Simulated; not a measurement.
**Hyperfine shifts in Na2FePCO7 from spin-polarised DFT**

Wanted: contact shifts and dipolar anisotropies of 31P, 23Na and 13C in paramagnetic Na2FePCO7 at 320 K.

Calculated with an electronic-structure code; DFT, PBEsol+U, plane-wave PAW, default files (PAW set soft_2), collinear spin, scalar-relativistic.

## 1. The starting structure

The cell holds 24 atoms: 2 Fe, 2 P, 4 Na, 14 O and 2 C. Cell: a = 5.304 Å, b = 6.554 Å, c = 8.910 Å, α = 87.0°, β = 88.6°, γ = 89.5°.

The cell is a computed entry of the Materials Project; it need not be the form that is stable at ambient conditions. The atoms were relaxed beforehand at this level of theory at fixed cell, with all moments parallel.

## 2. The ferromagnetic state

The hyperfine field is read from the state with all Fe moments parallel, which stands for the saturated paramagnet. A Hubbard U holds the open shell closer to the ion than the plain functional does, which changes how much spin reaches the ligands.

Input file input.yaml:

```yaml
crystal:
  lattice:
    - [5.3036087713, 0.0, 0.0]
    - [0.0532895723, 6.5542640364, 0.0]
    - [0.2188973053, 0.4719840831, 8.8952627153]
  atoms:
    - { symbol: Fe, position: [0.7779165508, 0.7669721899, 0.8468477572], spin: 5.0 }
    - { symbol: Fe, position: [0.2220834492, 0.2330278101, 0.1531522428], spin: 5.0 }
    - { symbol: P, position: [0.7242572393, 0.258850816, 0.9273541896] }
    - { symbol: P, position: [0.2757427607, 0.741149184, 0.0726458104] }
    - { symbol: Na, position: [0.2511986334, 0.4905157739, 0.7647271603] }
    - { symbol: Na, position: [0.7488013666, 0.5094842261, 0.2352728397] }
    - { symbol: Na, position: [0.7718360131, 0.2206208254, 0.5837003182] }
    - { symbol: Na, position: [0.2281639869, 0.7793791746, 0.4162996818] }
    - { symbol: O, position: [0.4406460327, 0.2762057519, 0.974762674] }
    - { symbol: O, position: [0.5593539673, 0.7237942481, 0.025237326] }
    - { symbol: O, position: [0.115989521, 0.742079363, 0.9304624434] }
    - { symbol: O, position: [0.884010479, 0.257920637, 0.0695375566] }
    - { symbol: O, position: [0.7695394267, 0.0678770401, 0.8353113996] }
    - { symbol: O, position: [0.2304605733, 0.9321229599, 0.1646886004] }
    - { symbol: O, position: [0.792221414, 0.4433892275, 0.8180286462] }
    - { symbol: O, position: [0.207778586, 0.5566107725, 0.1819713538] }
    - { symbol: O, position: [0.5288606849, 0.7540993999, 0.6701519155] }
    - { symbol: O, position: [0.4711393151, 0.2459006001, 0.3298480845] }
    - { symbol: O, position: [0.9372813944, 0.7624591479, 0.6232540229] }
    - { symbol: O, position: [0.0627186056, 0.2375408521, 0.3767459771] }
    - { symbol: O, position: [0.3263644444, 0.2945799593, 0.5648315601] }
    - { symbol: O, position: [0.6736355556, 0.7054200407, 0.4351684399] }
    - { symbol: C, position: [0.7120357238, 0.7380012352, 0.57064978] }
    - { symbol: C, position: [0.2879642762, 0.2619987648, 0.42935022] }
magnetization:
  spin_polarized: true
kpoints:
  mp_grid: { grid: [4, 3, 3] }
scf:
  lower_state_search: "off"
  occupations: { method: fermi_dirac, width: 0.02 }
hamiltonian:
  xc: pbesol
  hubbard: [{ species: Fe, l: d, u_eff: 4 }]
output:
  efg:
    contact_densities: true
    quadrupole_moments_barn: { Na: 0.104, O: -0.02558 }
  forces: false
  write_density: true
  write_potential: true
  elf: true
  volumetric_format: npy
```

On the command line:

```console
$ dft run input.yaml --threads 8 --pin off --max-ram 16384MiB --backend cpu --events-out ev --progress --plain --runs-dir out
```

Numbers of over 12 decimals in the logs are rounded to 6 here.

The log of the run:

```text
[a pick of lines, long numbers rounded; other set-up, energy and force rows are left out]
Functional definition: PBEsol
Crystal: 24 atoms, lattice volume = 309.210 Å³
Basis set: ecut = 420 eV, 6015 PW (Γ)
Symmetry: 2 space group operations
Magnetic group: BNS 2.4 (UNI 4), of the structure as read, at distance tolerance 6.8e-5 Å
k-points: 19 of 36
Functional: x = pbesol(κ = 0.804, μ = 0.123457), c = pbesol(β = 0.046)
SCF iter   1: F=—  HF=-24642.040328 eV  |F-HF|=—  |Δ(HF+E_count)|=         —  Δρ=1.50e-1 (↑4.94e-2 ↓1.50e-1)  dr2=1.08e2  dr2_m=1.33e1  M=6.084 μB ∫|m|=7.550 μB  β_m=0.30  ethr=3.10e-3  ⟨swp⟩=7.0  Hψ=18926  notcnv=0  defer=34
preconditioner: auto → Kerker (q_TF=auto, 2.469 Å⁻¹)  [metal: Δε(μ)=0.008 eV  Ē_g=15.081 eV  σ=0.020 eV  W_gap=0.10  n_scr=80 (ndim 8)  ℏωp=23.3 eV  f_vac=0.078  D(μ)=14.83/eV (n_scr^D=132)]
SCF iter   2: F=—  HF=-24636.639328 eV  |F-HF|=—  |Δ(HF+E_count)|=    5.40e0  Δρ=5.10e-2 (↑3.91e-2 ↓5.10e-2)  dr2=1.91e1  dr2_m=8.28e-1  M=10.000 μB ∫|m|=10.004 μB  β_m=1.00  ethr=3.10e-3  ⟨swp⟩=3.5  Hψ=9653  notcnv=0  defer=786
preconditioner: auto → Resta (q_TF=auto, 2.469 Å⁻¹)  ε∞=2.9  [insulator: Δε(μ)=2.463 eV  Ē_g=18.305 eV  σ=0.020 eV  W_gap=1.00  n_scr=80 (ndim 8)  ℏωp=25.5 eV  f_vac=0.080  D(μ)=0.00/eV (n_scr^D=0)  ε∞_Penn≈2.9]
SCF iter   3: F=—  HF=-24633.066217 eV  |F-HF|=—  |Δ(HF+E_count)|=    3.57e0  Δρ=2.48e-2 (↑2.48e-2 ↓2.33e-2)  dr2=6.65e0  dr2_m=1.58e-2  M=10.000 μB ∫|m|=10.012 μB  β_m=0.30  ethr=3.10e-3  ⟨swp⟩=2.5  Hψ=7837  notcnv=0  defer=818
SCF iter   4: F=—  HF=-24632.223934 eV  |F-HF|=—  |Δ(HF+E_count)|=   8.42e-1  Δρ=1.99e-2 (↑1.06e-2 ↓1.99e-2)  dr2=1.99e0  dr2_m=1.59e-1  M=10.000 μB ∫|m|=10.010 μB  β_m=0.30  ethr=3.10e-3  ⟨swp⟩=2.9  Hψ=8595  notcnv=0  defer=822
SCF iter   5: F=—  HF=-24632.077201 eV  |F-HF|=—  |Δ(HF+E_count)|=   1.47e-1  Δρ=9.13e-3 (↑6.80e-3 ↓9.13e-3)  dr2=6.42e-1  dr2_m=1.26e-2  M=10.000 μB ∫|m|=10.022 μB  β_m=1.00  ethr=1.17e-3  ⟨swp⟩=3.0  Hψ=7979  notcnv=0  defer=823
SCF iter   6: F=—  HF=-24632.053466 eV  |F-HF|=—  |Δ(HF+E_count)|=   2.37e-2  Δρ=3.78e-3 (↑3.78e-3 ↓2.71e-3)  dr2=1.19e-1  dr2_m=3.90e-3  M=10.000 μB ∫|m|=10.025 μB  β_m=0.30  ethr=3.78e-4  ⟨swp⟩=2.5  Hψ=6358  notcnv=0  defer=819
SCF iter   7: F=—  HF=-24632.111033 eV  |F-HF|=—  |Δ(HF+E_count)|=   5.76e-2  Δρ=3.10e-3 (↑1.61e-3 ↓3.10e-3)  dr2=2.27e-2  dr2_m=9.78e-3  M=10.000 μB ∫|m|=10.026 μB  β_m=0.30  ethr=7.01e-5  ⟨swp⟩=2.9  Hψ=6456  notcnv=0  defer=819
SCF iter   8: F=—  HF=-24632.143883 eV  |F-HF|=—  |Δ(HF+E_count)|=   3.28e-2  Δρ=1.48e-3 (↑1.12e-3 ↓1.48e-3)  dr2=2.71e-3  dr2_m=3.93e-3  M=10.000 μB ∫|m|=10.029 μB  β_m=1.00  ethr=1.34e-5  ⟨swp⟩=2.5  Hψ=7696  notcnv=0  defer=816
SCF iter   9: F=—  HF=-24632.165691 eV  |F-HF|=—  |Δ(HF+E_count)|=   2.18e-2  Δρ=9.41e-4 (↑5.16e-4 ↓9.41e-4)  dr2=6.09e-3  dr2_m=2.75e-4  M=10.000 μB ∫|m|=10.034 μB  β_m=0.30  ethr=1.60e-6  ⟨swp⟩=2.7  Hψ=7113  notcnv=0  defer=816
SCF iter  10: F=—  HF=-24632.172367 eV  |F-HF|=—  |Δ(HF+E_count)|=   6.68e-3  Δρ=2.38e-4 (↑2.31e-4 ↓2.38e-4)  dr2=2.98e-4  dr2_m=1.03e-4  M=10.000 μB ∫|m|=10.036 μB  β_m=1.00  ethr=1.60e-6  ⟨swp⟩=2.1  Hψ=6997  notcnv=0  defer=816
SCF iter  11: F=—  HF=-24632.175870 eV  |F-HF|=—  |Δ(HF+E_count)|=   3.50e-3  Δρ=2.18e-4 (↑1.73e-4 ↓2.18e-4)  dr2=4.17e-4  dr2_m=1.75e-5  M=10.000 μB ∫|m|=10.037 μB  β_m=1.00  ethr=1.75e-7  ⟨swp⟩=2.1  Hψ=6908  notcnv=0  defer=816
SCF iter  12: F=—  HF=-24632.177942 eV  |F-HF|=—  |Δ(HF+E_count)|=   2.07e-3  Δρ=2.25e-4 (↑6.26e-5 ↓2.25e-4)  dr2=1.69e-4  dr2_m=4.05e-5  M=10.000 μB ∫|m|=10.038 μB  β_m=0.30  ethr=1.75e-7  ⟨swp⟩=2.1  Hψ=6986  notcnv=0  defer=816
SCF iter  13: F=—  HF=-24632.179036 eV  |F-HF|=—  |Δ(HF+E_count)|=   1.09e-3  Δρ=9.64e-5 (↑5.74e-5 ↓9.64e-5)  dr2=2.12e-5  dr2_m=1.35e-5  M=10.000 μB ∫|m|=10.039 μB  β_m=0.65  ethr=9.95e-8  ⟨swp⟩=2.0  Hψ=5873  notcnv=0  defer=816
SCF iter  14: F=—  HF=-24632.180415 eV  |F-HF|=—  |Δ(HF+E_count)|=   1.38e-3  Δρ=2.80e-4 (↑1.63e-4 ↓2.80e-4)  dr2=4.88e-4  dr2_m=1.90e-5  M=10.000 μB ∫|m|=10.040 μB  β_m=0.54  ethr=1.25e-8  ⟨swp⟩=3.2  Hψ=9080  notcnv=0  defer=816
SCF iter  15: F=—  HF=-24632.180359 eV  |F-HF|=—  |Δ(HF+E_count)|=   5.68e-5  Δρ=1.00e-4 (↑2.89e-5 ↓1.00e-4)  dr2=2.03e-5  dr2_m=8.88e-6  M=10.000 μB ∫|m|=10.040 μB  β_m=0.77  ethr=1.25e-8  ⟨swp⟩=3.0  Hψ=8246  notcnv=0  defer=816
SCF iter  16: F=—  HF=-24632.180367 eV  |F-HF|=—  |Δ(HF+E_count)|=   8.75e-6  Δρ=3.88e-5 (↑1.69e-5 ↓3.88e-5)  dr2=7.63e-6  dr2_m=5.35e-7  M=10.000 μB ∫|m|=10.040 μB  β_m=0.68  ethr=1.19e-8  ⟨swp⟩=2.0  Hψ=6484  notcnv=0  defer=816
SCF iter  17: F=—  HF=-24632.180366 eV  |F-HF|=—  |Δ(HF+E_count)|=   1.26e-6  Δρ=5.84e-6 (↑5.84e-6 ↓5.60e-6)  dr2=3.09e-7  dr2_m=7.39e-9  M=10.000 μB ∫|m|=10.040 μB  β_m=0.64  ethr=4.49e-9  ⟨swp⟩=2.5  Hψ=6442  notcnv=0  defer=816
SCF iter  18: F=-24632.180366 eV  HF=-24632.180366 eV  |F-HF|=2.69e-10  |Δ(HF+E_count)|=   3.43e-8  Δρ=2.95e-6 (↑1.57e-6 ↓2.95e-6)  dr2=4.81e-8  dr2_m=5.34e-9  M=10.000 μB ∫|m|=10.040 μB  ethr=5.88e-11  ⟨swp⟩=16.7  Hψ=22307  notcnv=0
SCF 1 converged in 18 iterations: F = -24632.180366 eV  dr2 = 4.81e-8
SCF converged after 18 iterations
Magnetization: 10.0000 μB (90.0000 up, 80.0000 down)
Absolute magnetization: 10.0400 μB (∫|ρ↑−ρ↓|, with the PAW one-centre terms)
[...]
atom   6  Na V_zz =    -0.844711   η = 0.7805   by run symmetry: allowed   C_q = -2.1242 MHz
            electrostatic potential = -977.088212 V   contact ρ = 5875.775801 e/Å³   contact ρ_s (e/Å³): all electrons +0.008556, valence +0.008490
  atom   7  Na V_zz =    +1.400472   η = 0.7052   by run symmetry: allowed   C_q = +3.5218 MHz
            electrostatic potential = -976.542210 V   contact ρ = 5875.684513 e/Å³   contact ρ_s (e/Å³): all electrons +0.024215, valence +0.023833
  atom   8  Na V_zz =    +1.400472   η = 0.7052   by run symmetry: allowed   C_q = +3.5218 MHz
            electrostatic potential = -976.542210 V   contact ρ = 5875.684513 e/Å³   contact ρ_s (e/Å³): all electrons +0.024215, valence +0.023833
  atom   9  O  V_zz =    +9.591086   η = 0.3641   by run symmetry: allowed   C_q = -5.9323 MHz
            electrostatic potential = -618.455925 V   contact ρ = 2142.288801 e/Å³   contact ρ_s (e/Å³): all electrons +0.751007, valence +0.931651
  atom  10  O  V_zz =    +9.591086   η = 0.3641   by run symmetry: allowed   C_q = -5.9323 MHz
            electrostatic potential = -618.455925 V   contact ρ = 2142.288801 e/Å³   contact ρ_s (e/Å³): all electrons +0.751007, valence +0.931651
  atom  11  O  V_zz =    +9.899446   η = 0.2115   by run symmetry: allowed   C_q = -6.1230 MHz
            electrostatic potential = -618.549609 V   contact ρ = 2142.046899 e/Å³   contact ρ_s (e/Å³): all electrons +0.780593, valence +0.921917
  atom  12  O  V_zz =    +9.899446   η = 0.2115   by run symmetry: allowed   C_q = -6.1230 MHz
            electrostatic potential = -618.549609 V   contact ρ = 2142.046899 e/Å³   contact ρ_s (e/Å³): all electrons +0.780593, valence +0.921917
  atom  13  O  V_zz =    +9.777488   η = 0.2669   by run symmetry: allowed   C_q = -6.0476 MHz
            electrostatic potential = -618.584330 V   contact ρ = 2142.138074 e/Å³   contact ρ_s (e/Å³): all electrons +0.852882, valence +1.011206
  atom  14  O  V_zz =    +9.777488   η = 0.2669   by run symmetry: allowed   C_q = -6.0476 MHz
            electrostatic potential = -618.584330 V   contact ρ = 2142.138074 e/Å³   contact ρ_s (e/Å³): all electrons +0.852882, valence +1.011206
  atom  15  O  V_zz =    +8.608350   η = 0.2757   by run symmetry: allowed   C_q = -5.3245 MHz
            electrostatic potential = -618.728618 V   contact ρ = 2142.831846 e/Å³   contact ρ_s (e/Å³): all electrons +0.603960, valence +0.723528
  atom  16  O  V_zz =    +8.608350   η = 0.2757   by run symmetry: allowed   C_q = -5.3245 MHz
            electrostatic potential = -618.728618 V   contact ρ = 2142.831846 e/Å³   contact ρ_s (e/Å³): all electrons +0.603960, valence +0.723528
  atom  17  O  V_zz =   +10.028456   η = 0.2591   by run symmetry: allowed   C_q = -6.2028 MHz
            electrostatic potential = -618.352956 V   contact ρ = 2143.811408 e/Å³   contact ρ_s (e/Å³): all electrons +0.360640, valence +0.543533
  atom  18  O  V_zz =   +10.028456   η = 0.2591   by run symmetry: allowed   C_q = -6.2028 MHz
            electrostatic potential = -618.352956 V   contact ρ = 2143.811408 e/Å³   contact ρ_s (e/Å³): all electrons +0.360640, valence +0.543533
  atom  19  O  V_zz =    +9.978957   η = 0.3356   by run symmetry: allowed   C_q = -6.1722 MHz
            electrostatic potential = -618.338143 V   contact ρ = 2143.702056 e/Å³   contact ρ_s (e/Å³): all electrons +0.342329, valence +0.498579
  atom  20  O  V_zz =    +9.978957   η = 0.3356   by run symmetry: allowed   C_q = -6.1722 MHz
            electrostatic potential = -618.338143 V   contact ρ = 2143.702056 e/Å³   contact ρ_s (e/Å³): all electrons +0.342329, valence +0.498579
  atom  21  O  V_zz =   -10.796416   η = 0.9139   by run symmetry: allowed   C_q = +6.6778 MHz
            electrostatic potential = -618.630651 V   contact ρ = 2142.891249 e/Å³   contact ρ_s (e/Å³): all electrons +0.015301, valence +0.059344
  atom  22  O  V_zz =   -10.796416   η = 0.9139   by run symmetry: allowed   C_q = +6.6778 MHz
            electrostatic potential = -618.630651 V   contact ρ = 2142.891249 e/Å³   contact ρ_s (e/Å³): all electrons +0.015301, valence +0.059344
  atom  23  C  V_zz =    +2.386231   η = 0.2659   by run symmetry: allowed
            electrostatic potential = -407.734444 V   contact ρ = 860.131814 e/Å³   contact ρ_s (e/Å³): all electrons -0.009455, valence -0.011833
  atom  24  C  V_zz =    +2.386231   η = 0.2659   by run symmetry: allowed
            electrostatic potential = -407.734444 V   contact ρ = 860.131814 e/Å³   contact ρ_s (e/Å³): all electrons -0.009455, valence -0.011833
--- Band table (eV; the first three rows and the last of 38) ---
  k-point 0 ↑: bands = ["-87.3985", "-87.3985", "-53.5465", "-53.5465", "-53.4661", "-53.4661", "-53.4385", "-53.4385", "-45.8725", "-45.8724", "-45.3734", "-45.3734", "-18.3273", "-18.3020", "-18.0034", "-18.0001", "-17.9559", "-17.9497", "-17.9340", "-17.9193", "-17.5178", "-17.4936", "-17.4918", "-17.4835", "-17.4715", "-17.4670", "-16.9963", "-16.8316", "-15.2528", "-15.2221", "-14.8363", "-14.8259", "-14.6667",  [...]
  k-point 1 ↑: bands = ["-87.3985", "-87.3985", "-53.5465", "-53.5465", "-53.4661", "-53.4661", "-53.4385", "-53.4385", "-45.8725", "-45.8724", "-45.3734", "-45.3734", "-18.3276", "-18.3055", "-18.0034", "-18.0002", "-17.9559", "-17.9498", "-17.9310", "-17.9171", "-17.5203", "-17.4986", "-17.4915", "-17.4906", "-17.4612", "-17.4544", "-17.0101", "-16.8317", "-15.2398", "-15.2244", "-14.8365", "-14.8254", "-14.6734",  [...]
  k-point 2 ↑: bands = ["-87.3985", "-87.3985", "-53.5465", "-53.5465", "-53.4661", "-53.4661", "-53.4385", "-53.4385", "-45.8725", "-45.8724", "-45.3734", "-45.3734", "-18.3299", "-18.3064", "-17.9997", "-17.9985", "-17.9555", "-17.9499", "-17.9311", "-17.9177", "-17.5123", "-17.4940", "-17.4917", "-17.4835", "-17.4704", "-17.4671", "-16.9469", "-16.8597", "-15.2471", "-15.2306", "-14.8339", "-14.8286", "-14.6599",  [...]
  k-point 18 ↓: bands = ["-82.4264", "-82.4264", "-48.6400", "-48.6400", "-48.6216", "-48.6216", "-48.6032", "-48.6032", "-45.8715", "-45.8714", "-45.3730", "-45.3730", "-18.2859", "-18.2718", "-18.0009", "-17.9939", "-17.9616", "-17.9589", "-17.8380", "-17.8345", "-17.5091", "-17.5076", "-17.4850", "-17.4845", "-17.4614", "-17.4588", "-16.7392", "-16.7044", "-15.1600", "-15.1396", "-14.7018", "-14.6975", "-14.4594", [...]
Occupation matrices written to <dir>
[key lines of the parts left out:]
Free energy (F): -24632.180366 eV
Fermi energy:    4.527939 eV
```

It took 22 s on 8 threads of Arm Neoverse V2, shared host; peak memory 2.4 GiB; 2.8 min of CPU time.

The cell holds 10.00 μB on 2 Fe, so S = 2.50. The contact field is B = (2μ₀/3) μB ρ_s, 7.769 T for 1 e/Å³, and A_iso = γB/(2πS) sums over all ions. The valence part leaves out the polarisation of the shells that the files keep in the core (H has none; for Li and Na most or all inner electrons count as valence):

```
 site  atom  atoms in cell                                                       links to Fe  field (T)  valence part (T)  A_iso (MHz)
    P     3              2         4 Fe through links of 131 to 140° (2) and 144 to 147° (2)       4.19              4.12         28.9
Na(1)     5              2  3 Fe through links of 81 to 86° (3), 94 to 101° (2) and 115° (1)     0.0665            0.0660        0.300
Na(2)     7              2   4 Fe through links of 115° (1), 134° (1), 162° (1) and 173° (1)      0.188             0.185        0.848
    C    23              2                               1 Fe through links of 90 to 93° (2)    -0.0735           -0.0919       -0.315
 O(1)     9              2                                          bonded to 1 Fe at 1.95 Å       5.83              7.24        -13.5
 O(2)    11              2                                          bonded to 1 Fe at 1.96 Å       6.06              7.16        -14.0
 O(3)    13              2                                          bonded to 1 Fe at 1.97 Å       6.63              7.86        -15.3
 O(4)    15              2                                          bonded to 1 Fe at 2.15 Å       4.69              5.62        -10.8
 O(5)    17              2                                          bonded to 1 Fe at 2.09 Å       2.80              4.22        -6.47
 O(6)    19              2                                          bonded to 1 Fe at 2.15 Å       2.66              3.87        -6.14
 O(7)    21              2                                                no Fe within 3.2 Å      0.119             0.461       -0.275
```

Spin density in the ac plane at fractional y = 0.246, with atoms of Fe and P and Na and O and C within 0.2 Å of it.

Values in units of 1e0 e/Å³, 24 rows by 15 columns, each cell a mean:
```
0.0 0.0 0.0 0.0 0.0 0.1 0.2 0.1 0.0 0.0 0.0 0.0 0.0 0.0 0.0
0.0 0.0 0.0 0.0 0.0 0.0 0.1 0.1 0.0 0.0 0.0 0.0 0.0 0.0 0.0
0.0 0.0 0.0 0.0 0.0 0.0 0.0 0.0 0.0 0.0 0.0 0.0 0.0 0.0 0.0
0.0 0.0 0.0 0.0 0.0 0.0 0.0 0.0 0.0 0.0 0.0 0.0 0.0 0.0 0.0
0.0 0.0 0.0 0.0 0.0 0.0 0.0 0.0 0.0 0.0 0.0 0.0 0.0 0.0 0.0
0.0 0.0 0.0 0.0 0.0 0.0 0.0 0.0 0.0 0.0 0.0 0.0 0.0 0.0 0.0
0.0 0.0 0.0 0.0 0.0 0.0 0.0 0.0 0.0 0.0 0.0 0.0 0.0 0.0 0.0
0.0 0.0 0.0 0.0 0.0 0.0 0.0 0.0 0.0 0.0 0.0 0.0 0.0 0.0 0.0
0.0 0.0 0.0 0.0 0.0 0.0 0.0 0.0 0.0 0.0 0.0 0.0 0.0 0.0 0.0
0.0 0.0 0.0 0.0 0.0 0.0 0.0 0.0 0.0 0.0 0.0 0.0 0.0 0.0 0.0
0.0 0.0 0.0 0.0 0.0 0.0 0.0 0.0 0.0 0.0 0.0 0.0 0.0 0.0 0.0
0.0 0.0 0.0 0.0 0.0 0.0 0.0 0.0 0.0 0.0 0.0 0.0 0.0 0.0 0.0
0.0 0.0 0.0 0.0 0.0 0.0 0.0 0.0 0.0 0.0 0.0 0.0 0.0 0.0 0.0
0.1 0.1 0.0 0.0 0.0 0.0 0.0 0.0 0.0 0.0 0.0 0.0 0.0 0.0 0.0
0.1 0.1 0.0 0.0 0.0 0.0 0.0 0.1 0.1 0.0 0.0 0.0 0.0 0.0 0.0
0.1 0.2 0.1 0.0 0.0 0.0 0.1 0.2 0.1 0.0 0.0 0.0 0.0 0.0 0.0
0.0 0.0 0.0 0.0 0.0 0.0 0.2 0.2 0.0 0.0 0.0 0.0 0.0 0.0 0.0
0.0 0.0 0.1 0.1 0.1 0.0 0.0 0.0 0.0 0.0 0.0 0.0 0.0 0.0 0.0
0.0 0.2 0.7 1.5 0.9 0.1 0.0 0.0 0.0 0.0 0.0 0.0 0.0 0.0 0.0
0.1 0.5 2.9 6.5 3.8 0.6 0.1 0.0 0.0 0.0 0.0 0.0 0.0 0.0 0.0
0.0 0.5 3.1 7.1 4.3 0.7 0.1 0.0 0.0 0.0 0.0 0.0 0.0 0.0 0.0
0.0 0.1 0.9 1.9 1.2 0.2 0.0 0.0 0.0 0.0 0.0 0.0 0.1 0.1 0.1
0.0 0.0 0.1 0.2 0.1 0.0 0.0 0.0 0.0 0.0 0.0 0.0 0.1 0.1 0.1
0.0 0.0 0.0 0.0 0.0 0.0 0.1 0.1 0.0 0.0 0.0 0.0 0.0 0.0 0.0
```
Columns run along a (5.3 Å), rows up along c (8.9 Å). Atoms in or near the plane, at fractional coordinates: Fe at (0.22, 0.15), P at (0.72, 0.93), Na at (0.77, 0.58), O at (0.44, 0.97), O at (0.88, 0.07), O at (0.47, 0.33), O at (0.06, 0.38), C at (0.29, 0.43).

(Continued in part 2 of 2.)

[Logs are printed without paths, hosts, clocks, repeated set-up lines and the standing remarks that a program may print on its own settings, such as how far it seeks lower states.]

[Hosts, paths, dates, database ids (printed as entryN), source tags and the programs' standing remarks are cut or masked in the printed files.]
